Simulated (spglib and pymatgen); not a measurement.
Sm2Zr2O7 structure problem

Data:

```yaml
crystal:
  lattice:
    - [0.00000, 5.31161, 5.31161]
    - [5.31161, 0.00000, 5.31161]
    - [5.31161, 5.31161, 0.00000]
  atoms:
    - { symbol: Sm, position: [0.62500, 0.62500, 0.12500] }
    - { symbol: Sm, position: [0.62500, 0.12500, 0.62500] }
    - { symbol: Sm, position: [0.62500, 0.62500, 0.62500] }
    - { symbol: Sm, position: [0.12500, 0.62500, 0.62500] }
    - { symbol: Zr, position: [0.12500, 0.12500, 0.62500] }
    - { symbol: Zr, position: [0.12500, 0.62500, 0.12500] }
    - { symbol: Zr, position: [0.12500, 0.12500, 0.12500] }
    - { symbol: Zr, position: [0.62500, 0.12500, 0.12500] }
    - { symbol: O, position: [0.75000, 0.75000, 0.75000] }
    - { symbol: O, position: [0.50000, 0.50000, 0.50000] }
    - { symbol: O, position: [0.03827, 0.46173, 0.03827] }
    - { symbol: O, position: [0.78827, 0.21173, 0.21173] }
    - { symbol: O, position: [0.46173, 0.03827, 0.46173] }
    - { symbol: O, position: [0.21173, 0.78827, 0.78827] }
    - { symbol: O, position: [0.03827, 0.03827, 0.46173] }
    - { symbol: O, position: [0.21173, 0.78827, 0.21173] }
    - { symbol: O, position: [0.46173, 0.46173, 0.03827] }
    - { symbol: O, position: [0.78827, 0.21173, 0.78827] }
    - { symbol: O, position: [0.46173, 0.03827, 0.03827] }
    - { symbol: O, position: [0.21173, 0.21173, 0.78827] }
    - { symbol: O, position: [0.03827, 0.46173, 0.46173] }
    - { symbol: O, position: [0.78827, 0.78827, 0.21173] }
```

Question: Find the space group, the conventional cell and the occupied Wyckoff positions.

Answer: Cubic, point group m-3m, Pearson symbol cF88; the primitive cell holds 22 atoms. Sites, in one of the equivalent choices of origin:

Space group Fd-3m, origin choice 1 (No. 227); a = b = c = 10.6232 Å, α = β = γ = 90.00°

| atom | site | symmetry | x | y | z |
|---|---|---|---|---|---|
| Sm | 16c | .-3m | 0.1250 | 0.1250 | 0.1250 |
| Zr | 16d | .-3m | 0.6250 | 0.6250 | 0.6250 |
| O | 8a | -43m | 0.0000 | 0.0000 | 0.0000 |
| O | 48f | 2.mm | 0.0000 | 0.0000 | 0.2883 |

Coordinates from mp-4408 of the Materials Project (computed, not measured). (spglib and pymatgen; tolerance 0.01 Å.)
